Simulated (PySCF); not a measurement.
Gas-phase reaction: 2 WO₂F₂ + 3 Cl₂ ⇌ WOF₄ + 3 O + WCl₆

Energies from PySCF, thermal terms from the rigid-rotor harmonic-oscillator model, ideal gas at 1 bar. † marks an energy on the PBE0/def2-TZVP geometry and frequencies; other levels use their own. MP2 and CCSD(T) freeze the core. Open shells (unrestricted): O (multiplicity 3, electronic degeneracy 9); the rest are closed-shell singlets. Spin-orbit splitting is ignored; it lowers the true energy and changes the entropy of O. B3LYP is the form with VWN-RPA correlation. W: scalar-relativistic def2 core potential, no spin-orbit coupling. WO₂F₂: computed as isolated molecules; such fragments, hydroxides, amides, oligomers or adducts are transient or little studied in the gas. MP2 isn't extrapolated to the basis-set limit; its ΔH°(298 K) is 751.4 kJ in def2-SVP and 866.2 kJ in def2-TZVPP. CCSD(T) isn't extrapolated to the basis-set limit. The harmonic model lacks anharmonicity and excited electronic states, which grow with temperature; levels with a mode under 35 cm⁻¹ are left out. Soft modes under 120 cm⁻¹ make the harmonic entropy rough for WOF₄, WCl₆. Warning, large T1 diagnostic: WCl₆, WO₂F₂, WOF₄ (CCSD(T)/def2-SVP†).

ΔH° and ΔS° at 298 K: B3LYP/def2-TZVP† 839 kJ, -65 J/K; CCSD(T)/def2-SVP† 661 kJ, -65 J/K; MP2/def2-TZVPP† 866 kJ, -65 J/K; PBE/def2-SVP 845 kJ, -68 J/K; LDA/def2-TZVP† 1047 kJ, -65 J/K; ωB97M-V/def2-TZVP† 816 kJ, -65 J/K.

Question: With the heat capacities included, give log10 K (1 bar) at 600, 800, 1000, 1600, 1800 K from B3LYP/def2-TZVP†, CCSD(T)/def2-SVP†, MP2/def2-TZVPP†, PBE/def2-SVP, LDA/def2-TZVP†, ωB97M-V/def2-TZVP†.

Answer: 
```
T (K)  B3LYP/def2-TZVP†  CCSD(T)/def2-SVP†  MP2/def2-TZVPP†  PBE/def2-SVP  LDA/def2-TZVP†  ωB97M-V/def2-TZVP†
-----  ----------------  -----------------  ---------------  ------------  --------------  ------------------
600               -76.0              -60.5            -78.3         -76.7           -94.1               -73.9
800               -57.4              -45.7            -59.2         -58.0           -71.0               -55.9
1000              -46.2              -36.8            -47.6         -46.7           -57.0               -44.9
1600              -29.1              -23.3            -30.0         -29.5           -35.9               -28.3
1800              -25.9              -20.7            -26.7         -26.3           -31.9               -25.2
```
